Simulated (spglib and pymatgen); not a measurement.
Given:

```yaml
crystal:
  lattice:
    - [4.98170, -4.42671, 0.00000]
    - [4.98170, 4.42671, 0.00000]
    - [-2.12980, 0.00000, 8.86949]
  atoms:
    - { symbol: Tl, position: [0.56830, 0.26810, 0.05970] }
    - { symbol: Tl, position: [0.43170, 0.73190, 0.94030] }
    - { symbol: Tl, position: [0.73190, 0.43170, 0.44030] }
    - { symbol: Tl, position: [0.26810, 0.56830, 0.55970] }
    - { symbol: B, position: [0.78960, 0.80940, 0.26530] }
    - { symbol: B, position: [0.21040, 0.19060, 0.73470] }
    - { symbol: B, position: [0.19060, 0.21040, 0.23470] }
    - { symbol: B, position: [0.80940, 0.78960, 0.76530] }
    - { symbol: B, position: [0.42750, 0.93010, 0.31960] }
    - { symbol: B, position: [0.57250, 0.06990, 0.68040] }
    - { symbol: B, position: [0.06990, 0.57250, 0.18040] }
    - { symbol: B, position: [0.93010, 0.42750, 0.81960] }
    - { symbol: B, position: [0.11180, 0.03520, 0.43360] }
    - { symbol: B, position: [0.88820, 0.96480, 0.56640] }
    - { symbol: B, position: [0.96480, 0.88820, 0.06640] }
    - { symbol: B, position: [0.03520, 0.11180, 0.93360] }
    - { symbol: O, position: [0.90900, 0.93280, 0.40130] }
    - { symbol: O, position: [0.09100, 0.06720, 0.59870] }
    - { symbol: O, position: [0.06720, 0.09100, 0.09870] }
    - { symbol: O, position: [0.93280, 0.90900, 0.90130] }
    - { symbol: O, position: [0.78360, 0.90320, 0.13190] }
    - { symbol: O, position: [0.21640, 0.09680, 0.86810] }
    - { symbol: O, position: [0.09680, 0.21640, 0.36810] }
    - { symbol: O, position: [0.90320, 0.78360, 0.63190] }
    - { symbol: O, position: [0.39760, 0.10200, 0.25240] }
    - { symbol: O, position: [0.60240, 0.89800, 0.74760] }
    - { symbol: O, position: [0.89800, 0.60240, 0.24760] }
    - { symbol: O, position: [0.10200, 0.39760, 0.75240] }
    - { symbol: O, position: [0.59160, 0.79000, 0.30310] }
    - { symbol: O, position: [0.40840, 0.21000, 0.69690] }
    - { symbol: O, position: [0.21000, 0.40840, 0.19690] }
    - { symbol: O, position: [0.79000, 0.59160, 0.80310] }
    - { symbol: O, position: [0.28550, 0.89370, 0.40270] }
    - { symbol: O, position: [0.71450, 0.10630, 0.59730] }
    - { symbol: O, position: [0.10630, 0.71450, 0.09730] }
    - { symbol: O, position: [0.89370, 0.28550, 0.90270] }
```

### Question
Find the space group, the conventional cell and the occupied Wyckoff positions.

### Answer
Monoclinic, point group 2/m, Pearson symbol mS72; the primitive cell holds 36 atoms. Sites, in one of the equivalent choices of origin:

Space group C2/c (No. 15); a = 9.9634 Å, b = 8.8534 Å, c = 9.1216 Å, α = 90.00°, β = 103.50°, γ = 90.00°

| atom | site | symmetry | x | y | z |
|---|---|---|---|---|---|
| Tl | 8f | 1 | 0.0818 | 0.3499 | 0.4403 |
| B | 8f | 1 | 0.2005 | 0.0099 | 0.2347 |
| B | 8f | 1 | 0.3212 | 0.2513 | 0.1804 |
| B | 8f | 1 | 0.4265 | 0.4617 | 0.0664 |
| O | 8f | 1 | 0.0791 | 0.0119 | 0.0987 |
| O | 8f | 1 | 0.1566 | 0.0598 | 0.3681 |
| O | 8f | 1 | 0.2502 | 0.3522 | 0.2476 |
| O | 8f | 1 | 0.3092 | 0.0992 | 0.1969 |
| O | 8f | 1 | 0.4104 | 0.3041 | 0.0973 |

Coordinates from mp-1194874 of the Materials Project (computed, not measured). Worked out with spglib and pymatgen to 0.01 Å.
